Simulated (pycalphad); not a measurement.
Computed with pycalphad from the COST 507 light-alloy database (1999), at 1 atm. No gas phase is included, though pure Mg would boil below 1377 °C. The database dates from 1999; later assessments differ in places, in temperatures and in the compounds included. Kinetics are ignored, which matters at the lower temperatures.

# Al-10.43Mg-1.44Mn (at.%): equilibrium cooling sequence

```tsv
T (°C)	phases above	phases below
712.5	liquid	AL4MN + liquid
668.8	AL4MN + liquid	AL4MN + AL6MN + liquid
668.2	AL4MN + AL6MN + liquid	AL6MN + liquid
605.8	AL6MN + liquid	AL6MN + fcc + liquid
500.4	AL6MN + fcc + liquid	AL6MN + fcc
375.8	AL6MN + fcc	AL6MN + ALMG_BETA + fcc
167 ± 1	AL6MN + ALMG_BETA + fcc	AL12MN + ALMG_BETA + fcc
```

Changes were sought between steps of 25 K, so a narrower field can be missed.

Database names, with the compositions (at.%) that they take in these runs: AL4MN: Al 80 Mn 20; AL6MN: Al 86 Mn 14; ALMG_BETA: Al 61 Mg 39; AL12MN: Al 92 Mn 8.
